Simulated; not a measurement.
# Work function of W by crystal face

How much does the work function of W differ between its low-index faces, and does the functional change the order?

Measured values are compiled ones, as quoted in “Anisotropic work function of elemental crystals” (2019, arxiv:1902.07811).

How it was computed: unnamed code, plane waves with PAW datasets (the program's set soft_2) at their recommended cutoffs; symmetric slabs of 7 layers (11 for bcc (111)) cut at the tabulated experimental lattice constant, atoms at bulk places, 18 Å of vacuum, k-spacing 0.16 Å⁻¹ (2π included), Fermi-Dirac smearing of 0.1 eV, SCF threshold 1e-9 eV; spin-polarised where the metal is Fe, Co or Ni. The work function is the vacuum level less the Fermi level; differences are formed before rounding.

What came out:

```
 face  atoms per nm²  LDA (eV)  PBEsol (eV)  r2SCAN (eV)  PBE (eV)  RPBE (eV)  PBE, relaxed (eV)  measured (eV)
(110)           14.2      5.17         5.00         4.98      4.90       4.77               4.84           5.25
(100)           10.0      4.50         4.30         4.17      4.21       4.05               4.12          4.65*
(111)            5.8      4.24         4.04         3.96      3.96       3.81               4.18           4.47
```

What this shows: With PBE the work function runs from 4.90 eV on (110) to 3.96 eV on (111). It falls with the atom density, as Smoluchowski smoothing would have it: on an open face electrons flow from the ridges into the troughs, which weakens the surface dipole. All functionals in the table give the same order. LDA lies 0.27 to 0.29 eV above PBE. After relaxation the order is (100) < (111) < (110), so that reading holds for the unrelaxed slabs alone. With the layers relaxed PBE misses the measured values by 0.29 to 0.41 eV. Against the 2 measured values on unreconstructed faces, LDA comes nearest (mean absolute error 0.15 eV), and PBE misses by 0.35 to 0.51 eV. For (110) and (111) the measured order is the one that PBE gives. Relaxing all layers with PBE (forces under 0.01 eV/Å) moves the values by −0.09 to +0.23 eV.

What the numbers leave out: Slabs this thin leave size errors that can reach a tenth of an eV or more. Compiled measured values differ between sources by a tenth of an eV or more. A star marks a face that reconstructs in experiment, which these slabs don't, so it is no test. The functionals share one unrelaxed geometry at the tabulated experimental lattice constant; the relaxed column keeps that in-plane lattice, which is not PBE's own. Spin-orbit coupling is left out.

Wall times in the study that this comes from, which may hold more runs than are used here (W), on shared hosts:

| run | level | atoms | k-mesh | cutoff | hardware | runs | wall time |
| --- | --- | --- | --- | --- | --- | --- | --- |
| SCF | PBE | 7 | 16×16×1 | 420 eV to 1290 eV | 4 threads of Arm Neoverse N1 | 3 | 95 s to 8.1 min each |
| SCF | LDA | 7 | 16×16×1 | 420 eV to 952.4 eV | 4 threads of Arm Neoverse N1 | 2 | 98 s to 5.9 min each |
| SCF | PBEsol | 7 | 16×16×1 | 420 eV | 4 threads of Arm Neoverse N1 | 1 | 1.7 min |
| SCF | RPBE | 7 | 16×16×1 | 420 eV | 4 threads of Arm Neoverse N1 | 1 | 1.7 min |
| SCF | r2SCAN | 7 | 16×16×1 | 500 eV | 4 threads of Arm Neoverse N1 | 1 | 3 min |
| relaxation of atoms | PBE | 7 | 16×16×1 | 420 eV | 4 threads of Arm Neoverse N1 | 1 | 4.4 min |
| SCF | PBE, spin-orbit | 7 | 16×16×1 | 420 eV | 4 threads of Arm Neoverse N1 | 1 | 13 min |
| SCF | PBE | 7 | 13×13×1 | 420 eV to 1290 eV | 2 threads of Arm Neoverse N1 | 3 | 72 s to 5.5 min each |
| SCF | LDA | 7 | 13×13×1 | 420 eV to 952.4 eV | 2 threads of Arm Neoverse N1 | 2 | 69 s to 3.9 min each |
| SCF | PBEsol | 7 | 13×13×1 | 420 eV | 2 threads of Arm Neoverse N1 | 1 | 82 s |
| SCF | RPBE | 7 | 13×13×1 | 420 eV | 2 threads of Arm Neoverse N1 | 1 | 92 s |
| SCF | r2SCAN | 7 | 13×13×1 | 500 eV | 2 threads of Arm Neoverse N1 | 1 | 2.9 min |
| relaxation of atoms | PBE | 7 | 13×13×1 | 420 eV | 2 threads of Arm Neoverse N1 | 1 | 3.5 min |
| SCF | PBE, spin-orbit | 7 | 13×13×1 | 420 eV | 2 threads of Arm Neoverse N1 | 1 | 9.4 min |
| SCF | PBE | 11 | 11×11×1 | 420 eV to 1290 eV | 4 threads of Intel Xeon 6975P-C (Granite Rapids) | 3 | 39 s to 3.8 min each |
| SCF | LDA | 11 | 11×11×1 | 420 eV to 952.4 eV | 4 threads of Intel Xeon 6975P-C (Granite Rapids) | 2 | 41 s to 2 min each |
| SCF | PBEsol | 11 | 11×11×1 | 420 eV | 4 threads of Intel Xeon 6975P-C (Granite Rapids) | 1 | 42 s |
| SCF | RPBE | 11 | 11×11×1 | 420 eV | 4 threads of Intel Xeon 6975P-C (Granite Rapids) | 1 | 40 s |
| SCF | r2SCAN | 11 | 11×11×1 | 500 eV | 4 threads of Intel Xeon 6975P-C (Granite Rapids) | 1 | 73 s |
| relaxation of atoms | PBE | 11 | 11×11×1 | 420 eV | 4 threads of Intel Xeon 6975P-C (Granite Rapids) | 1 | 2.3 min |
| SCF | PBE, spin-orbit | 11 | 11×11×1 | 420 eV | 4 threads of Intel Xeon 6975P-C (Granite Rapids) | 1 | 5.5 min |

[Logs are printed without paths, hosts, clocks, repeated set-up lines and the standing remarks that a program may print on its own settings, such as how far it seeks lower states.]
